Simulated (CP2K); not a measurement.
5-borylpyrimidine has these distinct C atoms: C2 (bonded to B and 2 C), C3 (bonded to C, N and H) and C5 (bonded to 2 N and H).

```xyz
12

B     2.1126    0.1031   -0.0531
C     0.5784    0.0268   -0.0129
C    -0.2295    1.1111    0.3913
N    -1.5692    1.0676    0.4323
C    -2.1155   -0.1026    0.0539
N    -1.4785   -1.2137   -0.3584
C    -0.1401   -1.1299   -0.3826
H     2.7505   -0.8465   -0.4080
H     2.6706    1.1125    0.2701
H     0.2321    2.0543    0.6980
H    -3.2069   -0.1581    0.0829
H     0.3956   -2.0247   -0.7135
```

Their partial C K spectra (CP2K XAS_TDP, all-electron GAPW, PBEh(45%), aug-cc-pVDZ, TDA, GW2X-corrected core level, no relativity) are given in random order, each times the number of alike atoms.

Gaussian full width 0.5 eV, oscillator strength per eV, alike atoms added, rows of zeros left out:

| E (eV) | curve 1 | curve 2 | curve 3 |
| --- | --- | --- | --- |
| 285.50 | 0.001 | 0.000 | 0.000 |
| 285.75 | 0.012 | 0.000 | 0.000 |
| 286.00 | 0.036 | 0.000 | 0.000 |
| 286.25 | 0.029 | 0.001 | 0.000 |
| 286.50 | 0.006 | 0.027 | 0.000 |
| 286.75 | 0.000 | 0.151 | 0.005 |
| 287.00 | 0.000 | 0.212 | 0.047 |
| 287.25 | 0.000 | 0.076 | 0.109 |
| 287.50 | 0.000 | 0.007 | 0.065 |
| 287.75 | 0.001 | 0.000 | 0.010 |
| 288.00 | 0.016 | 0.000 | 0.000 |
| 288.25 | 0.053 | 0.000 | 0.000 |
| 288.50 | 0.045 | 0.000 | 0.000 |
| 288.75 | 0.010 | 0.000 | 0.000 |
| 289.00 | 0.001 | 0.000 | 0.000 |
| 289.25 | 0.000 | 0.002 | 0.000 |
| 289.50 | 0.000 | 0.003 | 0.000 |
| 289.75 | 0.000 | 0.001 | 0.000 |
| 291.25 | 0.002 | 0.000 | 0.000 |
| 291.50 | 0.005 | 0.007 | 0.002 |
| 291.75 | 0.005 | 0.034 | 0.010 |
| 292.00 | 0.003 | 0.046 | 0.024 |
| 292.25 | 0.009 | 0.016 | 0.028 |
| 292.50 | 0.021 | 0.007 | 0.012 |
| 292.75 | 0.029 | 0.018 | 0.003 |
| 293.00 | 0.026 | 0.016 | 0.005 |
| 293.25 | 0.011 | 0.008 | 0.006 |
| 293.50 | 0.008 | 0.010 | 0.003 |
| 293.75 | 0.011 | 0.012 | 0.002 |
| 294.00 | 0.013 | 0.025 | 0.005 |
| 294.25 | 0.015 | 0.043 | 0.014 |
| 294.50 | 0.013 | 0.037 | 0.014 |
| 294.75 | 0.017 | 0.034 | 0.017 |
| 295.00 | 0.019 | 0.025 | 0.024 |

Which curve belongs to which atom?

Curve 1: C2 (bonded to B and 2 C), leading line at 286.08 eV (f = 0.021 an atom), ionisation energy 291.95 eV, term value 5.87 eV. Curve 2: C3 (bonded to C, N and H), leading line at 286.94 eV (f = 0.059 an atom), ionisation energy 293.85 eV, term value 6.91 eV. Curve 3: C5 (bonded to 2 N and H), leading line at 287.28 eV (f = 0.059 an atom), ionisation energy 294.16 eV, term value 6.88 eV. The leading line of an atom is its first one with 35 % of the strongest within 2.5 eV of its lowest line over the strength cut. A line lies at the core ionisation energy, which rises as an atom loses charge to its neighbours or to a π system, less the term value, which is large for a low π* or σ* orbital with weight on that atom.

Run time: 44 s on 2 threads of Arm Neoverse V1, shared host (CP2K, core-level spectrum, PBEh(45%), all-electron, C4H5BN2, 12 atoms, basis aug-cc-pVDZ).

[Banner, clock and machine lines of the logs are left out without a mark of their own.]

[Logs are printed without paths, hosts, clocks, repeated set-up lines and the standing remarks that a program may print on its own settings, such as how far it seeks lower states.]

[Hosts, paths, dates, database ids (printed as entryN), source tags and the programs' standing remarks are cut or masked in the printed files.]
